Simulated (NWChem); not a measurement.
|  | SMILES | formula | geometry optimised at |
|---|---|---|---|
| A | [AlH2][SiH3] | AlSiH5 | PBE0/def2-SVP |
| B | F[Te]CC | C2H5FTe | PBE0/def2-SVP |
| C | [SiH3][BiH2] | SiBiH5 | PBE0/def2-SVP |
| D | [F][TiH3] | TiH3F | PBE0/def2-SVP |

Problem. Rank by vertical ionisation energy (ΔSCF), lowest first, as NWChem gives it at PBE/def2-SVP; def2 core potentials past Kr. Flexible species stand in one conformer each, which need not be the lowest.

Solution. B (8.11 eV), C (9.21 eV), A (9.57 eV), D (11.10 eV)
